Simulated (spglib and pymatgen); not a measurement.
This cell was written in a non-standard basis with a shifted origin.

```xyz
5
Lattice="2.1901 4.8089 -0.5009 -4.0734 -0.7441 -5.9939 -0.3068 -0.7983 3.4233" Properties=species:S:1:pos:R:3 pbc="T T T"
B     -1.8604     3.6742    -4.4285
B     -2.0286     0.8199    -3.2907
Co    -1.5504     1.0313    -1.3801
Co     1.7347     4.2070    -0.3452
Dy    -0.0612     2.2200     0.8489
```

### Question
Reduce this cell to its standard setting and name the space group.

### Answer
Tetragonal, point group 4/mmm, Pearson symbol tI10; the primitive cell holds 5 atoms. Sites, in one of the equivalent choices of origin:

Space group I4/mmm (No. 139); a = 3.528 Å, b = 3.528 Å, c = 9.370 Å, α = 90.00°, β = 90.00°, γ = 90.00°

```csv
atom,site,symmetry,x,y,z
Dy,2a,4/mmm,0.0000,0.0000,0.0000
Co,4d,-4m2,0.0000,0.5000,0.2500
B,4e,4mm,0.0000,0.0000,0.3461
```

Coordinates from mp-5135 of the Materials Project (computed, not measured). By spglib and pymatgen, symprec 0.01 Å.
